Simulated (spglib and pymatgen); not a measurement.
**Lu₁₂In₂Fe₃: one structure**

This cell was written in a non-standard basis with a shifted origin.

```
CELL_PARAMETERS angstrom
     -4.74294    14.22882    -4.64266
     -4.74294    -4.74294     4.64266
     -9.48588     0.00000     9.28531
ATOMIC_POSITIONS crystal
  Fe 0.49398 0.96217 0.95259
  Fe 0.87094 0.09305 0.19867
  Fe 0.24790 0.22393 0.44475
  In 0.37094 0.59305 0.69867
  In 0.87094 0.09305 0.69867
  Lu 0.18048 0.64075 0.57959
  Lu 0.56140 0.78351 0.19867
  Lu 0.44337 0.81034 0.81523
  Lu 0.68195 0.04892 0.81523
  Lu 0.92053 0.24182 0.33807
  Lu 0.56140 0.54535 0.81775
  Lu 0.29851 0.37576 0.58211
  Lu 0.05993 0.13718 0.58211
  Lu 0.82135 0.94428 0.05927
  Lu 0.05993 0.18286 0.05927
  Lu 0.68195 0.00324 0.33807
  Lu 0.18048 0.40259 0.19867
```

Q: What is the symmetry of this crystal? Give space group, standard cell and sites.

A: Tetragonal, point group 4/mmm, Pearson symbol tI34; the primitive cell holds 17 atoms. Sites, in one of the equivalent choices of origin:

Space group I4/mmm (No. 139); a = b = 9.4859 Å, c = 9.2853 Å, α = β = γ = 90.00°

| atom | site | symmetry | x | y | z |
|---|---|---|---|---|---|
| Lu | 8h | m.2m | 0.3095 | 0.3095 | 0.0000 |
| Lu | 16n | .m. | 0.0000 | 0.2386 | 0.1890 |
| In | 4c | mmm. | 0.0000 | 0.5000 | 0.0000 |
| Fe | 4e | 4mm | 0.0000 | 0.0000 | 0.3770 |
| Fe | 2a | 4/mmm | 0.0000 | 0.0000 | 0.0000 |

Coordinates from mp-1211033 of the Materials Project (computed, not measured). (spglib and pymatgen; tolerance 0.01 Å.)
